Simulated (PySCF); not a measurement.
Gas-phase reaction: 4 SO2 + CO2 ⇌ 3 SO3 + COS

Method: PySCF energies plus ideal-gas RRHO corrections (1 bar). 'Table' is the NASA 1993 thermochemical table (part measured, part estimated). † marks an energy on the PBE0/def2-TZVP geometry and frequencies; other levels use their own. MP2 freezes the core. 6-31G* has spherical d functions here. All species are closed-shell singlets. For this reaction the table lies outside the span of B3LYP, CCSD(T), M06-2X, MP2, PBE0, r2SCAN, ωB97M-V, ωB97X-V in their largest bases here; which side is off was not settled. MP2 isn't extrapolated to the basis-set limit; its ΔH°(298 K) is 357.4 kJ in def2-SVP and 224.1 kJ in def2-TZVPP. The harmonic model lacks anharmonicity and excited electronic states, which grow with temperature; levels with a mode under 35 cm⁻¹ are left out.

| level | ΔH°(298 K), kJ | minus table | ΔG°(800 K), kJ |
|---|---|---|---|
| table | 255.2 | - | 417.8 |
| HF/6-31G* | 288.7 | 33.5 | 452.7 |
| MP2/def2-TZVPP† | 224.1 | -31.1 | 387.3 |
| PBE/def2-TZVP† | 213.0 | -42.2 | 376.2 |
| PBE0/def2-TZVP | 186.0 | -69.2 | 349.2 |
| ωB97M-V/def2-TZVP† | 238.2 | -17.0 | 401.3 |
| ωB97X-V/def2-TZVP† | 212.2 | -43.0 | 375.4 |
